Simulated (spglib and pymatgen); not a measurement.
Simulated powder pattern, Fe Kα, λ = 1.93735 Å (kinematic, ideal powder, no thermal factors, no anomalous dispersion; the 14 strongest lines at most, above 1 %, up to 2θ = 90°):

```tsv
2θ (°)	I/Imax (%)
16.51	82
27.07	37
27.98	32
36.77	100
39.33	76
41.06	20
44.54	21
55.43	13
61.37	20
64.12	14
64.90	20
71.99	15
73.64	14
79.02	15
```

Q: To which candidate does the pattern belong?
A) SrV4(Bi3O10)2, P-1 (No. 2), a = 7.1386 Å, b = 7.9534 Å, c = 9.2927 Å, α = 106.43°, β = 94.34°, γ = 112.20°
B) Mg2VBiO6, Pnma (No. 62), a = 12.4923 Å, b = 5.5246 Å, c = 8.0146 Å, α = β = γ = 90.00°
C) Mg3V6(FeO6)4, P-1 (No. 2), a = 6.7652 Å, b = 8.1960 Å, c = 9.9529 Å, α = 105.40°, β = 105.10°, γ = 102.33°
D) V4Bi6PbO20, P-1 (No. 2), a = 7.2503 Å, b = 8.0863 Å, c = 9.4760 Å, α = 106.28°, β = 94.12°, γ = 112.30°

A: B, Mg2VBiO6, Pnma (No. 62), a = 12.4923 Å, b = 5.5246 Å, c = 8.0146 Å, α = β = γ = 90.00°

Other candidates: Mg3V6(FeO6)4, DFT-relaxed, Materials Project mp-19067; V4Bi6PbO20, DFT-relaxed, Materials Project mp-1208079; SrV4(Bi3O10)2, DFT-relaxed, Materials Project mp-553895.

The structure is the DFT-relaxed one (GGA, GGA+U or r2SCAN) of Materials Project entry mp-23134. Worked out with spglib and pymatgen to 0.01 Å.
